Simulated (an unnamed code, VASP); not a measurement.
**Cross-check of SnTe2 between VASP and the unnamed code**

One calculation is typed for both programs; each brings its own data sets. How far apart do they land? The cell is generated by rule, not measured, and may not be a known phase. The cell is taken from a series of runs on this material, whose earlier steps may have relaxed, scaled, displaced or heated it; both programs get it as it stands.

Method: plane waves, with VASP 6.6.1 beside it; PBE, in the unnamed code.

The structure was built from a prototype and need not be the compound's stable phase.

## Step 1: Starting point

It takes space group P2/m (No. 10, monoclinic). Conventional cell: a = 9.981 Å, b = 4.424 Å, c = 9.981 Å, α = 90.00°, β = 90.00°, γ = 90.00°. Nearest to Sn lie 6 Te at 2.97 to 3.06 Å. Sn has 6 Te at 2.96 to 3.04 Å nearest. Nearest to Te lie 3 Sn at 2.96 to 2.97 Å. Nearest to Te lie 3 Sn at 2.97 to 3.06 Å. Nearest to Te lie 3 Sn at 2.97 to 2.99 Å. Nearest to Te lie 3 Sn at 2.97 to 3.04 Å. Farther neighbours and most contacts between anions are not listed.

## Step 2: unnamed code: single point, PBE, pair 1

The unnamed code runs on its default PAW (the set named soft_2) files.

A single point takes one fixed geometry, so differences don't come from the geometry; what else differs is listed under the comparison.

The input, input.yaml:

```yaml
crystal:
  lattice:
    - [0.0, 0.0, -4.4240602484]
    - [-7.0577214653, -7.0577214653, 0.0]
    - [-7.0577214653, 7.0577214653, 0.0]
  atoms:
    - { symbol: Sn, position: [0.0, 0.4949393764, 0.4999478148] }
    - { symbol: Sn, position: [0.0, 1.0050606236, 1.0000521852] }
    - { symbol: Sn, position: [0.5, 1.0000954408, 0.4972329477] }
    - { symbol: Sn, position: [0.5, 0.4999045592, 0.0027670523] }
    - { symbol: Te, position: [0.0, 0.1974987486, 0.5043806159] }
    - { symbol: Te, position: [0.0, 0.6983626323, -0.0043806159] }
    - { symbol: Te, position: [0.0, 0.8016373677, 0.5043806159] }
    - { symbol: Te, position: [0.0, 0.3025012514, -0.0043806159] }
    - { symbol: Te, position: [0.5, -0.0080116478, 0.1976945129] }
    - { symbol: Te, position: [0.5, 0.5080116478, 0.698166868] }
    - { symbol: Te, position: [0.5, -0.0080116478, 0.801833132] }
    - { symbol: Te, position: [0.5, 0.5080116478, 0.3023054871] }
kpoints:
  mp_grid: { grid: [8, 4, 4] }
hamiltonian:
  xc: pbe
scf:
  occupations: { method: methfessel_paxton, width: 0.2 }
output:
  forces: true
  stress: true
  eigenvalues: true
```

Started as:

```
dft run input.yaml --threads 4 --pin off --max-ram 14336MiB --backend cpu --events-out ev --progress --plain --runs-dir out
```

Numbers of over 12 decimals in the logs are rounded to 6 here.

The log of the run:

```text
Engine: dft, aarch64-unknown-linux-gnu
Pseudopotentials: kind: paw
Pseudopotential: Sn, paw, valence charge 14, recommended cutoff 420 eV (normal), Sn.paw
Pseudopotential: Te, paw, valence charge 16, recommended cutoff 420 eV (normal), Te.paw
Functional definition: PBE
  parameter kappa = 0.804
  parameter beta = 0.066725
  exchange = pbe_x(kappa = kappa, mu = beta*pi^2/3)
  correlation = pbe_c(beta = beta)
Crystal: 12 atoms, lattice volume = 440.738 Å³
Basis set: ecut = 420 eV, 8627 PW (Γ), exchange–correlation on 60×144×144 points (8 copies of the dense FFT grid, shifted against one another)
Bands: 111, of which v1, the nominal top of the filled ones, is band 92 counted from 1 (91 counted from 0)
Symmetry: 4 space group operations
Space group: P2/m (ITA 10), of the structure as read, at distance tolerance 7.6e-5 Å
k-points: 50 of 128
Non-local potential: Sn, projectors of the file, l = 0: 2, l = 1: 2, l = 2: 2, l = 3: 2
Non-local potential: Te, projectors of the file, l = 0: 2, l = 1: 2, l = 2: 2, l = 3: 2
PAW form: soft (Blöchl's): semilocal exchange-correlation on the pseudo side does not see the compensation charge
PAW one-centre angular grid: Sn, 590 points (default); XC on 64 Gauss nodes
PAW one-centre angular grid: Te, 590 points (default); XC on 64 Gauss nodes
Initial density: superposition of atomic densities (neutral atoms: chi_scale 0, normalization atom), corrected by the library's trained network
Initial wavefunctions: pseudopotential atomic-orbital guess
Functional: x = pbe(κ = 0.804, μ = 0.219515), c = pbe(β = 0.066725)
SCF iter   1: F=—  HF=-79935.502952 eV  |F-HF|=—  |Δ(HF+E_count)|=         —  Δρ=1.89e-3  dr2=1.73e-2  ethr=1.77e-3  ⟨swp⟩=7.2  Hψ=21944  notcnv=0
preconditioner: auto → LDOS  [metal: Δε(μ)=0.013 eV  Ē_g=8.118 eV  σ=0.200 eV  W_gap=0.05  n_scr=94 (ndim 8)  ℏωp=14.2 eV  f_vac=0.080  D(μ)=9.19/eV (n_scr^D=54)  β→1.0]
SCF iter   2: F=—  HF=-79935.499353 eV  |F-HF|=—  |Δ(HF+E_count)|=   3.60e-3  S|Δr|=    0.00e0  Δρ=9.18e-4  dr2=3.62e-3  ethr=9.42e-6  ⟨swp⟩=2.2  Hψ=11045  notcnv=0  defer=1
SCF iter   3: F=—  HF=-79935.498101 eV  |F-HF|=—  |Δ(HF+E_count)|=   1.25e-3  S|Δr|=    0.00e0  Δρ=3.35e-4  dr2=5.42e-4  ethr=1.97e-6  ⟨swp⟩=2.0  Hψ=9712  notcnv=0  defer=1
SCF iter   4: F=—  HF=-79935.497970 eV  |F-HF|=—  |Δ(HF+E_count)|=   1.31e-4  S|Δr|=    0.00e0  Δρ=8.00e-5  dr2=2.07e-5  ethr=2.95e-7  ⟨swp⟩=2.0  Hψ=9509  notcnv=0  defer=1
SCF iter   5: F=—  HF=-79935.497931 eV  |F-HF|=—  |Δ(HF+E_count)|=   3.86e-5  S|Δr|=    0.00e0  Δρ=2.16e-5  dr2=2.70e-6  ethr=1.12e-8  ⟨swp⟩=2.0  Hψ=9805  notcnv=0  defer=1
SCF iter   6: F=—  HF=-79935.497932 eV  |F-HF|=—  |Δ(HF+E_count)|=   1.04e-6  S|Δr|=    0.00e0  Δρ=6.10e-6  dr2=1.92e-7  ethr=1.47e-9  ⟨swp⟩=2.5  Hψ=9187  notcnv=0  defer=1
SCF iter   7: F=-79935.497932 eV  HF=-79935.497932 eV  |F-HF|=1.60e-8  |Δ(HF+E_count)|=   6.16e-8  S|Δr|=    0.00e0  Δρ=1.92e-6  dr2=2.36e-8  ethr=5.43e-11  ⟨swp⟩=11.8  Hψ=27045  notcnv=0
SCF 1 converged in 7 iterations: F = -79935.497932 eV  dr2 = 2.36e-8
  greatest PAW one-centre occupation: 0.998 electrons in one spin orbital (limit 2), on the Te atom at site 7 (counted from 0), in its partial waves of l = 2
SCF converged after 7 iterations
Stability not checked: this state was not tested for a lower state beside it, because cold or Methfessel-Paxton smearing, or corrected tetrahedra, fill the levels in a way that the test cannot read (fill_not_monotonic; see scf.lower_state_search)
Free energy (F): -79935.497932 eV
Harris-Foulkes:  -79935.497932 eV  (|F-HF|=1.60e-8)
Internal energy: -79935.498325 eV  (E = F + TS)
E sigma→0 (E₀):  -79935.498031 eV
Entropy (-TS):   0.000393 eV (0.033 meV/atom)
Fermi energy:    6.799683 eV
Step filling:    the computed levels leave a gap of 0.0055 eV = 0.0 smearing widths at the electron count; against every level under it full and every level over it empty, smearing changes F+E_penalty+E_count by +5.655 meV and its σ→0 estimate by +5.557 meV
--- Per-component energies (eV) ---
  E_band       = -2817.850800
  E_kinetic    = 2182.760674
  E_local      = -16246.190332  (includes V_loc(G=0)·N_el)
  E_nonlocal   = -2608.971246
  E_hartree    = 9766.406239
  E_xc         = -2516.038630
  E_vxc        = -1206.195705  (∫ρ·V_xc dr)
  E_paw        = -53851.108027  (= ΣΔE_a)
  E_vpaw       = -4472.069436  (= ΣTr[D̂ρ^β])
  E_aug_tail   = -0.001537  (compensation charges beyond the density's cutoff)
  E_ewald      = -16662.355466
  E_smearing   = 0.000393  (= −TS)
  E_closure    = 0.000000  (closes the sum)
  Σ components = -79935.497932   (vs F -79935.497932, Δ=0.00e0)
--- Forces (eV/Å), atoms counted from 1 ---
  atom   1  Sn     0.05618140     0.05442410     0.00000000
  atom   2  Sn    -0.05618140    -0.05442410     0.00000000
  atom   3  Sn     0.02997343    -0.03213418     0.00000000
  atom   4  Sn    -0.02997343     0.03213418     0.00000000
  atom   5  Te    -0.04783786     0.06370671     0.00000000
  atom   6  Te     0.04881386    -0.06159351     0.00000000
  atom   7  Te    -0.04881386     0.06159351     0.00000000
  atom   8  Te     0.04783786    -0.06370671     0.00000000
  atom   9  Te     0.10850508     0.09523819     0.00000000
  atom  10  Te    -0.10210739    -0.10079388     0.00000000
  atom  11  Te     0.10210739     0.10079388     0.00000000
  atom  12  Te    -0.10850508    -0.09523819     0.00000000
  max |Σ_I F_I| component: 1.39e-17 eV/Å
--- Stress (GPa, compression-positive) ---
       -0.024456       0.060895       0.000000
        0.060895      -0.023511       0.000000
        0.000000       0.000000      -0.013670
  P = ⅓ Tr σ = -0.0205 GPa (-0.205 kbar)
--- Band table (eV; the first three rows and the last of 50) ---
  k-point 0: bands = [... 88 lower, 6.1177, 6.1220, 6.7197, 6.7584, 6.9126, 6.9473, 7.3749, 7.4575, ... 15 higher]
  k-point 1: bands = [... 88 lower, 6.2420, 6.2964, 6.6457, 6.7215, 6.8184, 7.0073, 7.1719, 7.3997, ... 15 higher]
  k-point 2: bands = [... 88 lower, 6.4228, 6.4253, 6.5650, 6.6628, 6.7606, 6.8441, 7.1802, 7.2479, ... 15 higher]
  k-point 49: bands = [... 88 lower, 6.3951, 6.3991, 6.4062, 6.4104, 7.7664, 7.7683, 7.7696, 7.7715, ... 15 higher]
```

The job ended after 31 s (4 threads of Arm Neoverse V2, shared host; peak memory 2.2 GiB).

In the SCF lines HF is the Harris–Foulkes energy and dr2 the Hartree energy of the density residual, in eV; the loop may stop once dr2 is under the threshold and the program's other checks hold. Hψ counts applications of the Hamiltonian.

The run ends at a pressure of -0.02 GPa, with forces up to 0.14 eV/Å.

## Step 3: VASP: single point, PBE, pair 1

The same cell, functional, mesh and smearing now go to VASP, with its own data sets.

Lines of VASP's logs that name or quote its potential files are left out.

The input, INCAR:

```
SYSTEM = SnTe2
PREC = Accurate
ENCUT = 500
EDIFF = 1E-06
NELM = 120
ISMEAR = 1
SIGMA = 0.2
LREAL = .FALSE.
ALGO = Normal
GGA = PE
NBANDS = 64
LORBIT = 11
LWAVE = .FALSE.
LCHARG = .FALSE.
ISIF = 2
LASPH = .TRUE.
GGA_COMPAT = .FALSE.
KPAR = 2
```

The input, POSCAR:

```
SnTe2
1.0
    0.0000000000      0.0000000000     -4.4240602484
   -7.0577214653     -7.0577214653      0.0000000000
   -7.0577214653      7.0577214653      0.0000000000
Sn Te
4 8
Direct
    0.0000000000      0.4949393764      0.4999478148
    0.0000000000      0.0050606236      0.0000521852
    0.5000000000      0.0000954408      0.4972329477
    0.5000000000      0.4999045592      0.0027670523
    0.0000000000      0.1974987486      0.5043806159
    0.0000000000      0.6983626323      0.9956193841
    0.0000000000      0.8016373677      0.5043806159
    0.0000000000      0.3025012514      0.9956193841
    0.5000000000      0.9919883522      0.1976945129
    0.5000000000      0.5080116478      0.6981668680
    0.5000000000      0.9919883522      0.8018331320
    0.5000000000      0.5080116478      0.3023054871
```

The input, KPOINTS:

```
Automatic mesh
0
Gamma
8 4 4
0 0 0
```

Potentials, in the order of the species: Sn_d and Te (PBE family, release 64).

Started as:

```
mpirun -np 2 vasp_std
```

The log of the run:

```text
[banner, memory and clock lines left out]
running    2 mpi-ranks, on    1 nodes
 distrk:  each k-point on    1 cores,    2 groups
 distr:  one band on    1 cores,    1 groups

 POSCAR found type information on POSCAR SnTe
 POSCAR found :  2 types and      12 ions
 LDA part: xc-table for (Slater+PW92), standard interpolation
 POSCAR, INCAR and KPOINTS ok, starting setup
 FFT: planning ... GRIDC
 FFT: planning ... GRID_SOFT
 FFT: planning ... GRID
 WAVECAR not read
 entering main loop
       N       E                     dE             d eps       ncg     rms          rms(c)
DAV:   1     0.942410859717E+03    0.94241E+03   -0.42500E+04  6400   0.161E+03
DAV:   2     0.110822893978E+03   -0.83159E+03   -0.80770E+03  6712   0.399E+02
DAV:   3    -0.298868503748E+02   -0.14071E+03   -0.13645E+03  7496   0.170E+02
DAV:   4    -0.395812955289E+02   -0.96944E+01   -0.95087E+01  7392   0.446E+01
DAV:   5    -0.400014771869E+02   -0.42018E+00   -0.41854E+00  9192   0.940E+00    0.109E+01
DAV:   6    -0.395300932706E+02    0.47138E+00   -0.11136E+00  7992   0.578E+00    0.771E+00
DAV:   7    -0.395313932343E+02   -0.13000E-02   -0.45265E-01  8000   0.233E+00    0.949E-01
DAV:   8    -0.395173699698E+02    0.14023E-01   -0.78821E-02  7816   0.146E+00    0.667E-01
DAV:   9    -0.395187738399E+02   -0.14039E-02   -0.71485E-03  8064   0.321E-01    0.107E-01
DAV:  10    -0.395188284727E+02   -0.54633E-04   -0.68031E-04  7600   0.108E-01    0.527E-02
DAV:  11    -0.395188869060E+02   -0.58433E-04   -0.16753E-04  8488   0.438E-02    0.443E-02
DAV:  12    -0.395189051364E+02   -0.18230E-04   -0.24324E-05  6192   0.178E-02    0.165E-02
DAV:  13    -0.395189161020E+02   -0.10966E-04   -0.18170E-05  6248   0.140E-02    0.116E-02
DAV:  14    -0.395189168152E+02   -0.71321E-06   -0.94814E-07  4368   0.435E-03
   1 F= -.39518917E+02 E0= -.39519009E+02  d E =0.277670E-03
```

From OUTCAR (step 3):

```text
ion  position               nearest neighbor table
   1  0.000  0.495  0.500-  12 2.97  12 2.97   5 2.97  10 2.97  10 2.97   7 3.06
   2  0.000  0.005  0.000-   9 2.97   9 2.97   8 2.97  11 2.97  11 2.97   6 3.06
   3  0.500  0.000  0.497-   5 2.96   5 2.96   7 2.97   7 2.97   9 2.99  11 3.04
   4  0.500  0.500  0.003-   8 2.96   8 2.96   6 2.97   6 2.97  12 2.99  10 3.04
   5  0.000  0.197  0.504-   3 2.96   3 2.96   1 2.97
   6  0.000  0.698  0.996-   4 2.97   4 2.97   2 3.06
   7  0.000  0.802  0.504-   3 2.97   3 2.97   1 3.06
   8  0.000  0.303  0.996-   4 2.96   4 2.96   2 2.97
   9  0.500  0.992  0.198-   2 2.97   2 2.97   3 2.99
  10  0.500  0.508  0.698-   1 2.97   1 2.97   4 3.04
  11  0.500  0.992  0.802-   2 2.97   2 2.97   3 3.04
  12  0.500  0.508  0.302-   1 2.97   1 2.97   4 2.99

  LATTYP: Found a simple tetragonal cell.
 ALAT       =     9.9811254157
 C/A-ratio  =     0.4432426269

 Subroutine GETGRP returns: Found  4 space group operations
 (whereof  2 operations were pure point group operations)

The static configuration has the point symmetry C_1h.
 The point group associated with its full space group is C_2h.

 Found     50 irreducible k-points:

   k-points           NKPTS =     50   k-points in BZ     NKDIM =     50   number of bands    NBANDS=     64

   dimension x,y,z NGX =    32 NGY =   80 NGZ =   80
   dimension x,y,z NGXF=    64 NGYF=  160 NGZF=  160

   ENCUT  =  500.0 eV  36.75 Ry    6.06 a.u.   8.07 18.20 18.20*2*pi/ulx,y,z

   NELECT =     104.0000    total number of electrons

 k-points in reciprocal lattice and weights: Automatic mesh
   0.00000000  0.00000000  0.00000000       0.008
   0.12500000  0.00000000  0.00000000       0.016
   0.25000000  0.00000000  0.00000000       0.016
   0.37500000  0.00000000  0.00000000       0.016
   0.50000000  0.00000000  0.00000000       0.008
   0.00000000  0.25000000  0.00000000       0.016
   0.00000000  0.00000000  0.25000000       0.016
   0.12500000  0.25000000  0.00000000       0.031
   0.12500000  0.00000000  0.25000000       0.031
[...]
0.37500000  0.50000000  0.50000000       0.016
   0.50000000  0.50000000  0.50000000       0.008

 average (electrostatic) potential at core
       1-102.8766       2-102.8766       3-102.8790       4-102.8790       5 -89.5863
       6 -89.6859       7 -89.6859       8 -89.5863       9 -89.6110      10 -89.6641
      11 -89.6641      12 -89.6110

 E-fermi :   4.3852

 k-point     1 :       0.0000    0.0000    0.0000
  band No.  band energies     occupation
    ...
     48       3.6369      2.00000
     49       3.7054      2.00002
     50       3.7097      2.00002
     51       4.3063      1.61400
     52       4.3444      1.33783
     53       4.4981      0.19321
     54       4.5324      0.05637
     55       4.9596     -0.00038
     56       5.0422     -0.00003
     57       6.2745     -0.00000
    ...

 k-point     2 :       0.1250    0.0000    0.0000
  band No.  band energies     occupation
    ...
     48       3.9429      2.00761
     49       3.9526      2.00911
     50       4.1483      2.07039
     51       4.3605      1.20750
     52       4.3715      1.11625
     53       4.8303     -0.00723
     54       4.8834     -0.00241
     55       4.8919     -0.00199
     56       5.5349     -0.00000
     57       6.9058     -0.00000
    ...

 k-point     3 :       0.2500    0.0000    0.0000
  band No.  band energies     occupation
    ...
     49       4.0462      2.03752
     50       4.0884      2.05670
     51       4.0929      2.05864
     52       4.4393      0.56016
     53       4.4427      0.53534
     54       5.0131     -0.00008
     55       5.0155     -0.00008
     56       5.9223     -0.00000
     57       7.5559     -0.00000
     58       7.7386     -0.00000
    ...

  Total       -0.1162301     -0.1137300     -0.0507717      0.1678844      0.0000000      0.0000000
  in kB       -0.4225218     -0.4134336     -0.1845664      0.6102965      0.0000000      0.0000000
  external PRESSURE =      -0.3401739 kB  Pullay stress =       0.0000000 kB

  energy-cutoff  :      500.00
  volume of cell :      440.74
      direct lattice vectors                 reciprocal lattice vectors
     0.000000000  0.000000000 -4.424060248     0.000000000  0.000000000 -0.226036705
    -7.057721465 -7.057721465  0.000000000    -0.070844394 -0.070844394  0.000000000
    -7.057721465  7.057721465  0.000000000    -0.070844394  0.070844394  0.000000000

 POSITION                                       TOTAL-FORCE (eV/Angst)
 -----------------------------------------------------------------------------------
     -7.02164      0.03535      0.00000         0.054011      0.052938      0.000000
     -0.03608     -0.03535      0.00000        -0.054011     -0.052938      0.000000
     -3.51001      3.50866     -2.21203         0.029440     -0.030393      0.000000
     -3.54772     -3.50866     -2.21203        -0.029440      0.030393      0.000000
     -4.95367      2.16589      0.00000        -0.048574      0.061485      0.000000
    -11.95565      2.09796      0.00000         0.045969     -0.063259      0.000000
     -9.21751     -2.09796      0.00000        -0.045969      0.063259      0.000000
     -9.16177      4.89183      0.00000         0.048574     -0.061485      0.000000
     -8.39645     -5.60590     -2.21203         0.105537      0.095652      0.000000
     -8.51287      1.34206     -2.21203        -0.103068     -0.097573      0.000000
    -12.66029     -1.34206     -2.21203         0.103068      0.097573      0.000000
     -5.71899     -1.45182     -2.21203        -0.105537     -0.095652      0.000000
 -----------------------------------------------------------------------------------
    total drift:                               -0.000000      0.000000     -0.000000

  FREE ENERGIE OF THE ION-ELECTRON SYSTEM (eV)
  ---------------------------------------------------
  free  energy   TOTEN  =       -39.5189168152 eV

  energy  without entropy=      -39.5191944852  energy(sigma->0) =      -39.51900937

 total charge
# of ion       s       p       d       tot
------------------------------------------
    1        1.178   0.912  10.026  12.116
    2        1.178   0.912  10.026  12.116
    3        1.178   0.912  10.026  12.116
    4        1.178   0.912  10.026  12.116
    5        1.392   1.939   0.021   3.352
    6        1.397   1.913   0.021   3.331
    7        1.397   1.913   0.021   3.331
    8        1.392   1.939   0.021   3.352
    9        1.394   1.932   0.021   3.346
   10        1.397   1.918   0.021   3.335
   11        1.397   1.918   0.021   3.335
   12        1.394   1.932   0.021   3.346
--------------------------------------------------
tot         15.872  19.052  40.270  75.194

[... 3 further parts left out ...]
```

The run ends at a pressure of -0.03 GPa, with forces up to 0.14 eV/Å.

## Step 4: Side by side

Known differences besides the potentials themselves: the data sets hold 184 valence electrons in the unnamed code (on its default PAW (the set named soft_2) files) and 104 in VASP; the cutoff is 420 eV in the unnamed code and 500 eV in VASP. Total energies have different zeros and are not compared.

The two programs side by side:

| quantity | unnamed code | VASP | difference |
| --- | --- | --- | --- |
| pressure (GPa) | -0.02 | -0.03 | +0.01 |

Forces on 7 of the 12 atoms, those with the largest forces and the largest differences (eV/Å; atoms numbered as in POSCAR):

| atom | unnamed code x, y, z | VASP x, y, z |
| --- | --- | --- |
| Te5 | -0.048, 0.064, 0.000 | -0.049, 0.061, 0.000 |
| Te7 | -0.049, 0.062, 0.000 | -0.046, 0.063, 0.000 |
| Te8 | 0.048, -0.064, 0.000 | 0.049, -0.061, 0.000 |
| Te9 | 0.109, 0.095, 0.000 | 0.106, 0.096, 0.000 |
| Te10 | -0.102, -0.101, 0.000 | -0.103, -0.098, 0.000 |
| Te11 | 0.102, 0.101, 0.000 | 0.103, 0.098, 0.000 |
| Te12 | -0.109, -0.095, 0.000 | -0.106, -0.096, 0.000 |

The forces differ by 1.6 meV/Å r.m.s., which is 2.8 % of the r.m.s. force of 0.058 eV/Å (both taken over all components).

(Part 1 of 2 ends here.)

[Lines on the potential files, build, host, timing and source positions are cut from VASP's logs without a mark.]

[Logs are printed without paths, hosts, clocks, repeated set-up lines and the standing remarks that a program may print on its own settings, such as how far it seeks lower states.]

[Hosts, paths, dates, database ids (printed as entryN), source tags and the programs' standing remarks are cut or masked in the printed files.]

[VASP runs that did not converge can be left out without a line of their own.]
